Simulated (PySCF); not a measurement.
Gas-phase reaction: 2 AlCl₂F + 3 AlH₃ ⇌ 4 AlH₂Cl + AlH + F₂

Computed with PySCF and rigid-rotor harmonic-oscillator thermochemistry at 1 bar. † marks an energy on the PBE0/def2-TZVP geometry and frequencies; other levels use their own. MP2 freezes the core. 6-31G* has spherical d functions here. All species are closed-shell singlets. B3LYP is the form with VWN-RPA correlation. AlH₃, AlH₂Cl: computed as isolated molecules; such fragments, hydroxides, amides, oligomers or adducts are transient or little studied in the gas. MP2 isn't extrapolated to the basis-set limit.

MP2/def2-TZVPP† gives ΔH°(298 K) = 1022 kJ.

Question: What do PBE0/def2-TZVP, B3LYP/def2-TZVP†, HF/6-31G* give?

Answer: PBE0/def2-TZVP: 954 kJ; B3LYP/def2-TZVP†: 948 kJ; HF/6-31G*: 984 kJ. For scale, ΔH°(298 K) is 1022 kJ at this level, 962 kJ at ωB97M-V/def2-TZVP†, and runs from 900 to 1022 kJ over the 20 levels computed.
